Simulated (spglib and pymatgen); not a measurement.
## Ta3Al2CoC in Fd-3m

```cif
data_C16Al32Co16Ta48
_chemical_formula_sum 'Ta48 Al32 Co16 C16'
_space_group_name_H-M_alt 'Fd-3m :1'
_space_group_IT_number 227
_space_group_name_Hall 'F 4d 2 3 -1d'
_cell_length_a 11.60805
_cell_length_b 11.60805
_cell_length_c 11.60805
_cell_angle_alpha 90.000
_cell_angle_beta 90.000
_cell_angle_gamma 90.000
loop_
_atom_site_label
_atom_site_type_symbol
_atom_site_symmetry_multiplicity
_atom_site_Wyckoff_symbol
_atom_site_fract_x
_atom_site_fract_y
_atom_site_fract_z
_atom_site_occupancy
Ta1 Ta 48 f 0.00000 0.00000 0.18888 1
Al1 Al 32 e 0.41820 0.41820 0.41820 1
Co1 Co 16 d 0.62500 0.62500 0.62500 1
C1 C 16 c 0.12500 0.12500 0.12500 1
```

Problem. Do the factor-group analysis of the Γ-point phonons.

Solution. Point group m-3m, 28 atoms in the primitive cell, 84 modes. Γ = 2A1g + 2Eg + 3T1g + 5T2g + 4A2u + 4Eu + 9T1u + 5T2u. Acoustic: T1u. IR active: 8T1u. Raman active: 2A1g + 2Eg + 5T2g. Silent: 3T1g + 4A2u + 4Eu + 5T2u. (Labels as in phonopy's character tables, standard setting.)

Structure: Materials Project mp-510486, relaxed with DFT. By spglib and pymatgen, symprec 0.01 Å.
